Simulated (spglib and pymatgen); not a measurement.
Space group Cmcm (No. 63); a = 4.2033 Å, b = 11.2011 Å, c = 4.4503 Å, α = β = γ = 90.00°

```tsv
atom	site	symmetry	x	y	z
Ca	4c	m2m	0.0000	0.1453	0.2500
Zn	4c	m2m	0.0000	0.4391	0.2500
```

Problem. How many optical modes are there at Γ, of which symmetry, and which show in IR and Raman spectra?

Solution. Point group mmm, 4 atoms in the primitive cell, 12 modes. Γ = 2Ag + 2B1g + 2B3g + 2B1u + 2B2u + 2B3u. Acoustic: B1u + B2u + B3u. IR active: B1u + B2u + B3u. Raman active: 2Ag + 2B1g + 2B3g. Silent: none. (Labels as in phonopy's character tables, standard setting.)

Structure: Materials Project mp-30483, relaxed with DFT. By spglib and pymatgen, symprec 0.01 Å.
